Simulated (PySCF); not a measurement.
Gas-phase reaction: BH₂ + 3 O + H ⇌ B(OH)₃

Energies from PySCF, thermal terms from the rigid-rotor harmonic-oscillator model, ideal gas at 1 bar. † marks an energy on the PBE0/def2-TZVP geometry and frequencies; other levels use their own. 6-31G* has spherical d functions here. Open shells (unrestricted): BH₂ (multiplicity 2), O (multiplicity 3), H (multiplicity 2); the rest are closed-shell singlets. Spin-orbit splitting is ignored; it lowers the true energy and changes the entropy of O. B3LYP is the form with VWN-RPA correlation.

HF/6-31G* gives ΔH°(298 K) = -1451 kJ.

### Question
What do B3LYP/6-31G*, M06-2X/def2-TZVP†, PBE0/def2-QZVP† give?

### Answer
B3LYP/6-31G*: -2184 kJ; M06-2X/def2-TZVP†: -2290 kJ; PBE0/def2-QZVP†: -2253 kJ. For scale, ΔH°(298 K) is -1451 kJ at this level, -2281 kJ at ωB97M-V/def2-TZVP†, and runs from -3257 to -1451 kJ over the 20 levels computed († marks an energy on the PBE0/def2-TZVP geometry).
